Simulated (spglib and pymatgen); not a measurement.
**SmF$_{3}$: a form to analyse**

The cell below is in an arbitrary setting: basis, origin, orientation and order of atoms are not standard.

```cif
data_F12Sm4
_chemical_formula_sum 'F12 Sm4'
_space_group_name_H-M_alt 'P 1'
_space_group_IT_number 1
_cell_length_a 4.37739
_cell_length_b 6.64584
_cell_length_c 9.67010
_cell_angle_alpha 133.413
_cell_angle_beta 90.000
_cell_angle_gamma 90.000
loop_
_space_group_symop_operation_xyz
  'x, y, z'
loop_
_atom_site_label
_atom_site_type_symbol
_atom_site_fract_x
_atom_site_fract_y
_atom_site_fract_z
_atom_site_occupancy
F1 F 0.78226 0.02380 0.29621 1
F2 F 0.96312 0.19164 0.11104 1
F3 F 0.28226 0.06102 0.79621 1
F4 F 0.46312 0.52284 0.61104 1
F5 F 0.93188 0.56102 0.79621 1
F6 F 0.25102 0.69164 0.11104 1
F7 F 0.96312 0.56198 0.48138 1
F8 F 0.25102 0.06198 0.48138 1
F9 F 0.46312 0.89318 0.98138 1
F10 F 0.43188 0.52380 0.29621 1
F11 F 0.75102 0.39318 0.98138 1
F12 F 0.75102 0.02284 0.61104 1
Sm1 Sm 0.79130 0.91057 0.79621 1
Sm2 Sm 0.92284 0.67425 0.29621 1
Sm3 Sm 0.29130 0.17425 0.29621 1
Sm4 Sm 0.42284 0.41057 0.79621 1
```

Problem. Determine the space group and list the independent atoms.

Solution. Orthorhombic, point group mmm, Pearson symbol oP16; the primitive cell holds 16 atoms. Sites, in one of the equivalent choices of origin:

Space group Pnma (No. 62); a = 6.646 Å, b = 7.025 Å, c = 4.377 Å, α = β = γ = 90.00°

```json
[
 {"atom": "Sm", "site": "4c", "symmetry": ".m.", "x": "0.3682", "y": "0.2500", "z": "0.0658"},
 {"atom": "F", "site": "4c", "symmetry": ".m.", "x": "0.0186", "y": "0.2500", "z": "0.9252"},
 {"atom": "F", "site": "8d", "symmetry": "1", "x": "0.1656", "y": "0.0648", "z": "0.3940"}
]
```

Structure: Materials Project mp-7384, relaxed with DFT. Analysis: spglib and pymatgen, 0.01 Å.
